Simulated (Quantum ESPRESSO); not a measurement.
Field gradients of NaTaSO₂ from the PAW reconstruction of the field gradient on a scalar-relativistic PBE ground state (a modified build of Quantum ESPRESSO, JTH datasets), 30 Ha, k-mesh 6×6×6 through Γ:

```xyz
5
Lattice="3.9416 0.0000 0.0000 0.0000 4.9960 0.0000 0.0000 0.0000 3.9416" Properties=species:S:1:pos:R:3 pbc="T T T"
Na     0.0000     0.0000     0.0000
Ta     1.9708     2.4980     1.9708
S      1.9708     0.0000     1.9708
O      0.0000     2.4980     1.9708
O      1.9708     2.4980     0.0000
```
The cell was made here from a computed Materials Project entry: one of 3 O replaced by S, cell and atoms relaxed (PBE without dispersion, pw.x of Quantum ESPRESSO, symmetry kept). The parent is NaTaO3 in Pm-3m; whether this form has been observed was not checked. The swapped cell is a model, not a known phase. Stability against distortions was not tested. The run has no spin polarisation.

Vzz is the sum of three terms, each taken along its main axis: the smooth valence density, the ions (nucleus and frozen core) with the augmentation charges of all other spheres, and the all-electron minus smooth density in the atom's own sphere. The split hangs on the datasets.  Cores are frozen. Against all-electron runs on small test molecules, this scheme's |Vzz| missed by −3 % on S, −2 to +6 % on O. Na, Ta had no test against all-electron runs. Spin–orbit coupling is left out, a limit on Ta.

```tsv
site	smooth valence density	ions and other spheres	own sphere	Vzz (a.u.)
Na (atom 1)	0.024	-0.016	…	…
Ta (atom 2)	0.227	-0.210	…	…
S (atom 3)	-0.205	0.232	…	…
O (atoms 4, 5)	0.173	-0.258	…	…
```

**Question.** Fill in the missing entries.

**Answer.** 
- Na (atom 1), own sphere: 0.135
- Na (atom 1), Vzz (a.u.): 0.143
- Ta (atom 2), own sphere: 5.559
- Ta (atom 2), Vzz (a.u.): 5.576
- S (atom 3), own sphere: 0.718
- S (atom 3), Vzz (a.u.): 0.745
- O (atoms 4, 5), own sphere: -0.230
- O (atoms 4, 5), Vzz (a.u.): -0.315
